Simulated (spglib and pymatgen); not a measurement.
## La$_{3}$PbI$_{3}$ in I4₁32

Space group I4₁32 (No. 214); a = b = c = 13.040 Å, α = β = γ = 90.00°

```json
[
 {"atom": "La", "site": "24g", "symmetry": "..2", "x": "0.1175", "y": "0.3675", "z": "0.1250"},
 {"atom": "Pb", "site": "8a", "symmetry": ".32", "x": "0.1250", "y": "0.1250", "z": "0.1250"},
 {"atom": "I", "site": "24h", "symmetry": "..2", "x": "0.1187", "y": "0.1313", "z": "0.6250"}
]
```

Decompose the zone-centre vibrations into irreducible representations and say which are IR or Raman active.

Point group 432, 28 atoms in the primitive cell, 84 modes. Γ = 2A1 + 5A2 + 7E + 12T1 + 9T2. Acoustic: T1. IR active: 11T1. Raman active: 2A1 + 7E + 9T2. Silent: 5A2. (Labels as in phonopy's character tables, standard setting.)

State what symmetry allows for the dielectric, piezoelectric and elastic tensors.


| Item | Value |
|---|---|
| Point group | 432 |
| Centre of inversion | no |
| Chiral (Sohncke) group | yes |
| Spontaneous polarisation | forbidden |
| Dielectric tensor | 1 independent; non-zero ε11, ε22, ε33 |
| Piezoelectric tensor | all zero |
| Elastic tensor | 3 independent; non-zero C11, C12, C13, C22, C23, C33, C44, C55, C66 |

(Cartesian frame: a along x, b in the xy plane; Voigt indices.)

The structure is the DFT-relaxed one (GGA, GGA+U or r2SCAN) of Materials Project entry mp-31317. Worked out with spglib and pymatgen to 0.01 Å.
